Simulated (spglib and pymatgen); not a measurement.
```
CELL_PARAMETERS angstrom
      5.30899     0.00000     0.00000
     -2.65449     4.59772     0.00000
      0.00000     0.00000     4.31903
ATOMIC_POSITIONS crystal
  Ce 0.00000 0.00000 0.00000
  Zn 0.50000 0.50000 0.50000
  Zn 0.00000 0.50000 0.50000
  Zn 0.50000 0.00000 0.50000
  Pd 0.66667 0.33333 0.00000
  Pd 0.33333 0.66667 0.00000
```

**Question.** Compute the reciprocal basis b1, b2, b3 (a_i·b_j = 2π δ_ij).

**Answer.** rows in 1/Å:
```
1.1835  0.6833  0.0000
0.0000  1.3666  0.0000
0.0000  0.0000  1.4548
```

Zone volume 2.353 Å⁻³.

**Question.** How many irreducible k-points remain of a Γ-centred 12×12×8 mesh, with time reversal?

**Answer.** 95 of 1152.

Coordinates from mp-13118 of the Materials Project (computed, not measured). By spglib and pymatgen, symprec 0.01 Å.
